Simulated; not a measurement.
# CaSiS3 (built on the sites of a database entry of CaSnO3): following an unstable mode

Which phase does CaSiS3 (built on the sites of a database entry of CaSnO3) fall into along its unstable mode, and how much energy does it gain?

Method: DFT LDA, scalar-relativistic, plane waves, PAW.

Report form: the programs' logs are mostly left out.

The structure was built from a prototype and need not be the compound's stable phase.

**1. Set-up**

Symmetry: Pm-3m, No. 221, cubic system. Conventional cell: a = 4.989 Å, b = 4.989 Å, c = 4.989 Å, α = 90.00°, β = 90.00°, γ = 90.00°. Nearest to Ca lie 6 S at 2.49 Å. Si has 12 S at 3.53 Å nearest. Nearest to S lie 2 Ca at 2.49 Å. Farther neighbours and most contacts between anions are not listed.

**2. The dispersion**

The cell comes from relaxations at this level that are not shown. Stability and thermal properties need the whole zone. Linear response on a 2×2×2 q mesh gives force constants as far as a supercell of that size would.

The input, input.yaml:

```yaml
crystal:
  lattice:
    - [4.9888460449, 0.0, 0.0]
    - [0.0, 4.9888460449, 0.0]
    - [0.0, 0.0, 4.9888460449]
  atoms:
    - { symbol: Ca, position: [0.5, 0.5, 0.5] }
    - { symbol: Si, position: [0.0, 0.0, 0.0] }
    - { symbol: S, position: [0.0, 0.5, 0.5] }
    - { symbol: S, position: [0.5, 0.0, 0.5] }
    - { symbol: S, position: [0.5, 0.5, 0.0] }
kpoints:
  mp_grid: { grid: [6, 6, 6] }
hamiltonian:
  xc: lda
scf:
  occupations: { method: methfessel_paxton, width: 0.15 }
output:
  eigenvalues: true
phonons:
  method: dfpt
  qmesh: [2, 2, 2]
  temperatures: { t_max: 1000, t_step: 50 }
  qpath:
    path:
      - [[0.0, 0.0, 0.0], [0.0, 0.5, 0.0], [0.5, 0.5, 0.0], [0.0, 0.0, 0.0], [0.5, 0.5, 0.5], [0.0, 0.5, 0.0]]
      - [[0.5, 0.5, 0.5], [0.5, 0.5, 0.0]]
    npoints: 10
```

Command:

```sh
$ dft run input.yaml --threads 4 --pin off --max-ram 7168MiB --backend cpu --events-out ev --progress --plain --runs-dir out
```

Run time: 91 s. Hardware: 4 threads of Arm Neoverse V2, shared host; peak memory 0.76 GiB; 5.8 min of CPU time.

Numbers from this step:

| Quantity | Value |
| --- | --- |
| volume per atom | 24.83 Å³ |
| gap on the k-mesh | 0 eV |
| sum-rule residual before enforcement | 1.18e-5 eV/Å² |
| lowest frequency on the path | -239.0 cm⁻¹ |
| point group | m-3m |
| highest frequency on the path or at a solved wavevector | 475.8 cm⁻¹ |
| highest optical mode at the zone centre (no LO-TO term) | 475.8 cm⁻¹ |
| lowest optical zone-centre mode | -238.8 cm⁻¹ |
| lowest mode on the q mesh (acoustic modes at Γ apart) | -239.0 cm⁻¹ |

Frequencies (cm⁻¹) solved at each irreducible wavevector; negative means imaginary. Frequencies by wavevector, by row:

```
q in reciprocal lattice units  star  mode 1  mode 2  mode 3  mode 4  mode 13  mode 14  mode 15
                        0 0 0     1  -238.8  -238.8  -238.8  -146.9    475.8    475.8    475.8
                     0 0 -0.5     3  -221.3  -221.3  -186.5  -159.2    350.8    474.2    474.2
                  0 -0.5 -0.5     3  -223.4  -223.4  -173.2  -164.5    360.5    360.9    473.1
               -0.5 -0.5 -0.5     1    -239    -239    -239  -170.7    363.4    373.5    373.5
```

Interpolated from a 2×2×2 q mesh. Phonon branches along the path, in cm⁻¹:

```
    point  branch 1  branch 2  branch 3  branch 4  branch 12  branch 13  branch 14  branch 15
        Γ      -239      -239      -239      -147          0        476        476        476
  halfway      -230      -230      -213      -168        167        438        475        475
        X      -221      -221      -186      -159        305        351        474        474
  halfway      -220      -205      -199      -180        301        356        439        474
        M      -223      -223      -173      -164        298        360        361        473
  halfway      -224      -218      -202      -170        162        438        438        474
        Γ      -239      -239      -239      -147          0        476        476        476
  halfway      -224      -224      -184      -170        160        438        439        439
        R      -239      -239      -239      -171        293        363        374        374
  halfway      -225      -215      -207      -177        298        361        439        440
        X      -221      -221      -186      -159        305        351        474        474
jump to R      -239      -239      -239      -171        293        363        374        374
  halfway      -230      -230      -214      -169        295        364        367        440
        M      -223      -223      -173      -164        298        360        361        473
```

Symmetry leaves 4 wavevectors to solve. The lowest mode among them, the acoustic zeros apart, lies at q = (-0.5, -0.5, -0.5) and is imaginary, 239.0i cm⁻¹, so the energy falls along it.

**3. The mode frozen in, largest atomic shift 0 Å**

The mode followed lies at q = (-0.5, -0.5, -0.5) with frequency 239.0i cm⁻¹ and is 3-fold degenerate, the softest among the wavevectors solved. At small amplitude the distorted cell has space group no. 139 by a symmetry search on the positions. The undistorted cell that holds it gives the zero of energy on the same k mesh.

System of this step: CaSiS3 (built on the sites of a database entry of CaSnO3). It takes space group Pm-3m (No. 221, cubic). The conventional cell has a = 4.989 Å, b = 4.989 Å, c = 4.989 Å, α = 90.00°, β = 90.00°, γ = 90.00°. Ca has 6 S at 2.49 Å nearest. Si has 12 S at 3.53 Å nearest. Nearest to S lie 2 Ca at 2.49 Å. Farther neighbours and most contacts between anions are not listed.

The input, input.yaml:

```yaml
crystal:
  lattice:
    - [4.9888460449, 4.9888460449, 0.0]
    - [4.9888460449, 0.0, 4.9888460449]
    - [4.9888460449, 0.0, -4.9888460449]
  atoms:
    - { symbol: Ca, position: [0.5, 0.25, 0.75] }
    - { symbol: Ca, position: [0.5, 0.75, 0.25] }
    - { symbol: Si, position: [0.0, 0.0, 0.0] }
    - { symbol: Si, position: [0.0, 0.5, 0.5] }
    - { symbol: S, position: [0.5, 0.0, 0.5] }
    - { symbol: S, position: [0.5, 0.5, 0.0] }
    - { symbol: S, position: [0.0, 0.5, 0.0] }
    - { symbol: S, position: [0.0, 0.0, 0.5] }
    - { symbol: S, position: [0.5, 0.0, 0.0] }
    - { symbol: S, position: [0.5, 0.5, 0.5] }
kpoints:
  mp_grid: { grid: [6, 6, 6] }
hamiltonian:
  xc: lda
scf:
  occupations: { method: methfessel_paxton, width: 0.15 }
output:
  forces: true
  stress: true
  eigenvalues: true
```

Elapsed: 3 s, on 4 threads; peak memory 0.61 GiB; 9.9 s of CPU time.

Numbers from this step:

```yaml
pressure: -0.08849 GPa
energy_from_the_undistorted_cell: 0 meV/atom
```

The run ends at a pressure of -0.09 GPa.

**4. The mode frozen in, largest atomic shift 0.6 Å**

The atoms are moved along the unstable eigenvector, the largest shift by 0.6 Å, with the cell fixed.

The input, input.yaml:

```yaml
crystal:
  lattice:
    - [4.9888460449, 4.9888460449, 0.0]
    - [4.9888460449, 0.0, 4.9888460449]
    - [4.9888460449, 0.0, -4.9888460449]
  atoms:
    - { symbol: Ca, position: [0.5, 0.25, 0.75] }
    - { symbol: Ca, position: [0.5, 0.75, 0.25] }
    - { symbol: Si, position: [-0.1202682934, 0.0601341467, 0.0601341467] }
    - { symbol: Si, position: [0.1202682934, 0.4398658533, 0.4398658533] }
    - { symbol: S, position: [0.5, 0.0264104646, 0.4735895354] }
    - { symbol: S, position: [0.5, 0.4735895354, 0.0264104646] }
    - { symbol: S, position: [0.0, 0.5, 0.0] }
    - { symbol: S, position: [0.0, 0.0, 0.5] }
    - { symbol: S, position: [0.5, 0.0264104646, 0.0264104646] }
    - { symbol: S, position: [0.5, 0.4735895354, 0.4735895354] }
kpoints:
  mp_grid: { grid: [6, 6, 6] }
hamiltonian:
  xc: lda
scf:
  occupations: { method: methfessel_paxton, width: 0.15 }
output:
  forces: true
  stress: true
  eigenvalues: true
```

It took 4.6 s on 4 threads; peak memory 0.69 GiB.

Numbers from this step:

- pressure: 0.8232 GPa
- energy from the undistorted cell: -244.5 meV/atom

The energy, extrapolated to zero smearing, is -244.55 meV/atom against the undistorted cell.

The run ends at a pressure of 0.82 GPa, with forces up to 2.1 eV/Å.

**5. Energy along the mode, all amplitudes (two of the runs are shown above)**

An imaginary frequency means negative curvature, so the energy should fall and then rise again as anharmonic terms take over.

Numbers from this step:

```yaml
depth_at_the_lowest_point_sampled: 244.5 meV/atom
largest_atomic_shift_at_that_point: 0.6 Å
```

Table of energy from the parent by largest atomic shift:

| largest atomic shift (Å) | energy from the parent (meV/atom) |
| --- | --- |
| 0.000 | 0 |
| 0.040 | -1.39 |
| 0.080 | -5.54 |
| 0.140 | -16.8 |
| 0.220 | -40.4 |
| 0.320 | -82.1 |
| 0.450 | -152 |
| 0.600 | -245 |

Displacement at unit largest shift by atom:

| atom | x (Å) | y (Å) | z (Å) | size |
| --- | --- | --- | --- | --- |
| Ca1 | 0.00 | 0.00 | 0.00 | 0.00 |
| Ca2 | 0.00 | 0.00 | 0.00 | 0.00 |
| Si3 | 0.00 | -1.00 | 0.00 | 1.00 |
| Si4 | 0.00 | 1.00 | 0.00 | 1.00 |
| S5 | 0.00 | 0.00 | 0.44 | 0.44 |
| S6 | 0.00 | 0.00 | -0.44 | 0.44 |
| S7 | 0.00 | 0.00 | 0.00 | 0.00 |
| S8 | 0.00 | 0.00 | 0.00 | 0.00 |
| S9 | 0.44 | 0.00 | 0.00 | 0.44 |
| S10 | -0.44 | 0.00 | 0.00 | 0.44 |

The lowest of the steps tried is the last one, at 0.6 Å, 245 meV/atom below the parent; the bottom of the well need not coincide with a step.

**6. Relaxation from the frozen mode**

Starting from the lowest point found, all atoms and the cell are let go, so that strain and other modes of the same symmetry can join in.

Edit input.yaml of step 4 so:

```diff
@@ -26 +26,10 @@
   eigenvalues: true
+  write_density: true
+  write_potential: true
+  elf: true
+  volumetric_format: npy
+relax:
+  adjacent_minimum: "off"
+  f_tol: 0.002
+  max_steps: 120
+  cell: { stress_tol: 0.03 }
```

Wall time 84 s (4 threads); peak memory 0.83 GiB.

Relaxation path:

```
step  energy less that of the first step (eV)  largest force component (eV/Å)  pressure (GPa)  volume (Å³)
   1                                   0.0000                          2.1326            0.82       248.33
   2                                  -1.3359                          1.9770            1.14       253.57
   3                                  -2.5606                          1.6112            2.34       258.54
   4                                  -3.5801                          1.4883            2.17       270.94
   5                                  -3.8046                          1.7742            2.90       280.04
   6                                  -4.0675                          0.6467           -1.34       311.26
   7                                  -4.1260                          0.1190            0.08       304.56
   8                                  -4.1309                          0.0406            0.03       304.40
   9                                  -4.1312                          0.0008            0.00       304.95
 10*                                  -4.1449                          0.0040            0.07       304.95
  11                                  -4.1451                          0.0040            0.00       305.94
  12                                  -4.1451                          0.0004            0.00       305.98
 13*                                  -4.1452                          0.0004            0.00       305.98
```

Relaxation steps marked * repeat the geometry before them on a plane-wave basis chosen anew for their cell, so energy and pressure can jump there.

Forces are held to the 16 operations that the run works with; a distortion that breaks them can't arise in this run.

```csv
"conventional cell, symmetrised",before,after,change
a (Å),7.055,7.696,+9.1 %
b (Å),7.055,7.696,+9.1 %
c (Å),9.978,10.334,+3.6 %
volume (Å³/atom),24.83,30.60,+23.2 %
```

The atoms that moved most (Å, as changes of fractional coordinates times the final cell):

```
atom      dx      dy      dz  length
 Si4   0.000   0.768   0.000   0.768
 Si3   0.000  -0.768   0.000   0.768
  S9   0.413   0.000   0.000   0.413
  S6   0.000   0.000  -0.413   0.413
  S5   0.000   0.000   0.413   0.413
 S10  -0.413   0.000   0.000   0.413
```

Final coordinates:

```xyz
10
Lattice="5.4416 5.1668 0.0000 5.4416 0.0000 5.4416 5.4416 0.0000 -5.4416" Properties=species:S:1:pos:R:3 pbc="T T T"
Ca    8.1623    2.5834   -2.7208
Ca    8.1623    2.5834    2.7208
Si    0.0000   -1.3897    0.0000
Si    5.4416    1.3897    0.0000
S     5.4416    2.5834   -2.0199
S     5.4416    2.5834    2.0199
S     2.7208    0.0000    2.7208
S     2.7208    0.0000   -2.7208
S     3.4217    2.5834    0.0000
S     7.4615    2.5834    0.0000
```

Numbers from this step:

| Item | Value |
| --- | --- |
| pressure | -0.001228 GPa |
| volume per atom | 30.60 Å³ |

ELF in the ac plane of the conventional cell at fractional y = 0.000, with atoms of Ca and Si and S within 0.2 Å of it. It is the smooth field of the valence electrons, not physical close to the nuclei.

Ten even steps from '_' (0.00) to '@' (0.98), each cell a mean:
```
====--::........++%%%%%%##::__......::--==
::--==::....____::++##**--______....--==::
++==++--..______..::::::....______::======
%%####==..__..--**##%%####++::____--**####
@@@@%%==..__::**%%%%##%%%%##==..__::##@@@@
@@@@##::____==##%%++..--##%%**::__..++@@@@
@@##==____..++##%%**--++%%%%**::____::**%%
==::______..==##%%%%%%%%%%##++::______..--
____________::==++++++++++==--..__________
________________..::----..________________
________________==##%%%%**..______________
______________..**%%%%%%%%==______________
______________..**%%%%%%##--______________
________________::++##**==..______________
______________....::::::::....____________
..________..--++####%%####**==::__________
**==..____..==##%%%%##%%%%%%**--______--**
@@%%++..__..==##%%++..--##%%**::____--%%@@
@@@@%%--____--##%%**--++%%%%++..__..**@@@@
@@@@%%++..__::++%%%%%%%%%%##--____--##@@@@
##****==..____::==++++++++--..____::******
----==--..________::--::..______..::====--
--==--::....____--##%%%%++..__......--==--
====::..........**%%%%%%##--__......::--==
```
Columns run along a (7.7 Å), rows up along c (10.3 Å), edges of the conventional cell, whose origin can differ from the input's. Atoms in or near the plane, at fractional coordinates: Ca at (0.50, 0.50), Ca at (0.50, 0.00), Si at (0.00, 0.88), Si at (0.00, 0.12), S at (0.50, 0.75), S at (0.50, 0.25).

Valence density in the ac plane of the conventional cell at fractional y = 0.000, with atoms of Ca and Si and S within 0.2 Å of it. It is the smooth field of the valence electrons, not physical close to the nuclei.

Ten steps, logarithmic in the rise over the least value, from '0' (0.0 e/Å³) to '9' (6.3 e/Å³), each cell a mean:
```
443332225899732223344
344322113676421123343
133321112343211112332
333211123454421112333
432110124666532101233
221000135645642100122
100000135655542100001
000000124565431000000
000000012344321000000
000000012344310000000
000000014788520000000
000000026899741000000
000000025899731000000
000000013676420000000
000000012343210000000
000000123454421000000
000000124666532000000
110000135645642100011
322100135655542100123
433210124565431101234
233211112344321112333
233321112344311112332
343322124788531223344
443332236899742233334
```
Columns run along a (7.7 Å), rows up along c (10.3 Å), edges of the conventional cell, whose origin can differ from the input's. Atoms in or near the plane, at fractional coordinates: Ca at (0.50, 0.50), Ca at (0.50, 0.00), Si at (0.00, 0.88), Si at (0.00, 0.12), S at (0.50, 0.75), S at (0.50, 0.25).

Electrostatic potential energy in the ac plane of the conventional cell at fractional y = 0.000, with atoms of Ca and Si and S within 0.2 Å of it. With pseudopotentials it is smooth inside the atoms' cores, unlike the true potential.

Ten even steps from '0' (-53 eV) to '9' (8 eV), each cell a mean:
```
678999986200479999886
137899998645789999851
016899999888999999730
027999999888999999841
678999998534799999986
999999996343489999999
999999997333589999999
999999998756899999999
999999999988999999999
999999998877899999999
999999987423689999999
999999985100379999999
999999986200479999999
999999998645789999999
999999999888999999999
999999999888999999999
999999998534799999999
999999996343489999999
889999997333589999998
358999998756899999874
016899999988999999730
016899998877899999730
257999987423689999863
788999985100379999987
```
Columns run along a (7.7 Å; values clipped at the 3rd and 97th percentile), rows up along c (10.3 Å), edges of the conventional cell, whose origin can differ from the input's. Atoms in or near the plane, at fractional coordinates: Ca at (0.50, 0.50), Ca at (0.50, 0.00), Si at (0.00, 0.88), Si at (0.00, 0.12), S at (0.50, 0.75), S at (0.50, 0.25).

The distorted start has space group I4/mmm; the relaxation ends in I4/mmm.

**7. Outcome**

| Item | Value |
| --- | --- |
| unstable mode of the parent | q = (-0.5, -0.5, -0.5), 239i cm⁻¹ |
| depth at the lowest point sampled | 245 meV/atom |
| largest atomic shift at that point | 0.6 Å |
| space group reached (within 0.01 Å) | I4/mmm |
| energy gained over the parent (first relaxation, on the mesh of the frozen mode) | 659 meV/atom |
| volume per atom, phase reached | 30.6 Å³ |

Along this mode the structure falls into I4/mmm, 659 meV/atom below the parent. At the parent's cell the well is 244.5 meV/atom deep on the steps tried, with its lowest point at a shift of 0.6 Å. That is the last step tried, so the steps alone don't bracket the bottom of the well. Relaxing atoms and cell changes the gain by +414.57 meV/atom against the lowest step (energies at zero smearing). Most of the total comes from this relaxation. The modes of the phase reached were not computed on this path. Of the 6 patterns followed to their end from this parent, this one ends 802 meV/atom above the lowest, Imma. Each path keeps the symmetry of its pattern, so a lower phase may lie along a pattern not tried. With no gap, or one that is small against the smearing, the frequencies hang on the k mesh and the smearing, most of all near Kohn anomalies. The volume moved by more than a tenth on the k mesh of the start, so the energy gain is rough. A phonon run warned that its eigensolver left some bands unconverged in a pass. The starting cell was built on a prototype and not taken from a measurement, so the phase need not exist.

[Logs are printed without paths, hosts, clocks, repeated set-up lines and the standing remarks that a program may print on its own settings, such as how far it seeks lower states.]

[Hosts, paths, dates, database ids (printed as entryN), source tags and the programs' standing remarks are cut or masked in the printed files.]
